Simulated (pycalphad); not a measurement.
## Effect of W content in Al-W

Source of the numbers: pycalphad with the COST 507 light-alloy database (1999); pressure 1 atm. The data set is of 1999 and partly superseded. Amounts are mole fractions of atoms.

```json
[
 {"alloy": "Al-8.3W (at.%)", "liquidus (°C)": "1301", "first solid": "AL4W", "solidus (°C)": "696", "phases at 697 °C": "liquid 0.50, AL5W 0.50"},
 {"alloy": "Al-12.45W (at.%)", "liquidus (°C)": "1330", "first solid": "AL4W", "solidus (°C)": "696", "phases at 697 °C": "AL5W 0.75, liquid 0.25"},
 {"alloy": "Al-16.6W (at.%)", "liquidus (°C)": "1371", "first solid": "AL77W23", "solidus (°C)": "696", "phases at 697 °C": "AL5W 1.00, liquid under 0.01"}
]
```

Database names, with the compositions (at.%) that they take in these runs: AL4W: Al 80 W 20; AL5W: Al 83 W 17; AL77W23: Al 77 W 23.
